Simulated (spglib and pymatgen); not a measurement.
## NaP₄(RuO₇)₂ structure problem

Space group P1 (No. 1); a = 4.8576 Å, b = 7.0831 Å, c = 8.0412 Å, α = 91.12°, β = 92.64°, γ = 106.99°

| atom | site | symmetry | x | y | z |
|---|---|---|---|---|---|
| Na | 1a | 1 | 0.4378 | 0.9883 | 0.0194 |
| P | 1a | 1 | 0.4664 | 0.3690 | 0.2397 |
| P | 1a | 1 | 0.5333 | 0.6335 | 0.7606 |
| P | 1a | 1 | 0.8802 | 0.7614 | 0.3051 |
| P | 1a | 1 | 0.1197 | 0.2399 | 0.6966 |
| Ru | 1a | 1 | 0.9991 | 0.4996 | 0.0000 |
| Ru | 1a | 1 | 0.5002 | 0.0009 | 0.5009 |
| O | 1a | 1 | 0.6131 | 0.3333 | 0.0799 |
| O | 1a | 1 | 0.3843 | 0.6685 | 0.9198 |
| O | 1a | 1 | 0.3116 | 0.4585 | 0.6505 |
| O | 1a | 1 | 0.6888 | 0.5424 | 0.3503 |
| O | 1a | 1 | 0.6866 | 0.8998 | 0.3056 |
| O | 1a | 1 | 0.3112 | 0.1000 | 0.6949 |
| O | 1a | 1 | 0.6194 | 0.8146 | 0.6572 |
| O | 1a | 1 | 0.3810 | 0.1845 | 0.3398 |
| O | 1a | 1 | 0.1948 | 0.4331 | 0.2024 |
| O | 1a | 1 | 0.8045 | 0.5691 | 0.7992 |
| O | 1a | 1 | 0.0209 | 0.2479 | 0.8762 |
| O | 1a | 1 | 0.9836 | 0.7540 | 0.1262 |
| O | 1a | 1 | 0.8779 | 0.2007 | 0.5602 |
| O | 1a | 1 | 0.1216 | 0.8010 | 0.4413 |

**Question.** List the spots of the zero-order Laue zone for the beam along [010].

**Answer.** one of each Friedel pair, out to 0.53 1/Å (kinematic intensities, thin crystal, no double diffraction; above 0.5 % of the strongest):

```json
[
 {"hkl": "100", "g (1/Å)": "0.216", "d (Å)": "4.639", "I (%)": "15"},
 {"hkl": "1 0 -1", "g (1/Å)": "0.243", "d (Å)": "4.114", "I (%)": "17"},
 {"hkl": "002", "g (1/Å)": "0.249", "d (Å)": "4.014", "I (%)": "1.0"},
 {"hkl": "101", "g (1/Å)": "0.255", "d (Å)": "3.925", "I (%)": "100"},
 {"hkl": "1 0 -2", "g (1/Å)": "0.320", "d (Å)": "3.120", "I (%)": "23"},
 {"hkl": "102", "g (1/Å)": "0.338", "d (Å)": "2.957", "I (%)": "0.7"},
 {"hkl": "003", "g (1/Å)": "0.374", "d (Å)": "2.676", "I (%)": "33"},
 {"hkl": "1 0 -3", "g (1/Å)": "0.421", "d (Å)": "2.374", "I (%)": "15"},
 {"hkl": "200", "g (1/Å)": "0.431", "d (Å)": "2.319", "I (%)": "88"},
 {"hkl": "103", "g (1/Å)": "0.441", "d (Å)": "2.265", "I (%)": "15"},
 {"hkl": "2 0 -1", "g (1/Å)": "0.442", "d (Å)": "2.261", "I (%)": "2.4"},
 {"hkl": "201", "g (1/Å)": "0.455", "d (Å)": "2.197", "I (%)": "21"},
 {"hkl": "2 0 -2", "g (1/Å)": "0.486", "d (Å)": "2.057", "I (%)": "70"},
 {"hkl": "004", "g (1/Å)": "0.498", "d (Å)": "2.007", "I (%)": "44"},
 {"hkl": "202", "g (1/Å)": "0.510", "d (Å)": "1.963", "I (%)": "22"},
 {"hkl": "1 0 -4", "g (1/Å)": "0.532", "d (Å)": "1.879", "I (%)": "89"}
]
```

Structure: Materials Project mp-1220996, relaxed with DFT. By spglib and pymatgen, symprec 0.01 Å.
